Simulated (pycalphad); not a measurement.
All values are pycalphad results on the COST 507 light-alloy database (1999) (1 atm), not direct measurements. The database dates from 1999; later assessments differ in places, in temperatures and in the compounds included. Diffusion is slow at the low end, where real alloys seldom reach equilibrium.

Molar enthalpy of Ni-11.08Cu (wt.%) in equilibrium (SER reference):

| T (°C) | H (kJ/mol) | phases |
|---|---|---|
| 1627 | 72.27 | liquid |
| 1552 | 69.13 | liquid |
| 1477 | 65.99 | liquid |
| 1452 | 64.94 | liquid |
| 1427 | 63.91 | liquid |
| 1402 | 45.65 | fcc |
| 1377 | 44.71 | fcc |
| 1327 | 42.85 | fcc |
| 1252 | 40.11 | fcc |
| 1177 | 37.41 | fcc |
| 1102 | 34.77 | fcc |
| 1027 | 32.18 | fcc |
| 952 | 29.64 | fcc |
| 877 | 27.15 | fcc |
| 802 | 24.71 | fcc |
| 727 | 22.32 | fcc |
| 652 | 19.98 | fcc |
| 577 | 17.68 | fcc |
| 502 | 15.42 | fcc |
| 427 | 13.20 | fcc |
| 352 | 11.00 | fcc |
| 277 | 8.76 | fcc |

Cooling from 1427 °C to 1402 °C, across the freezing range, releases 18.3 kJ/mol, or 308 J/g. The slope is 42 J/(mol K) in the liquid and 37 J/(mol K) just below the solidus, where it includes any heat of precipitation. Liquidus 1425 °C, solidus 1415 °C. Changes were sought between steps of 25 K, so a narrower field can be missed.
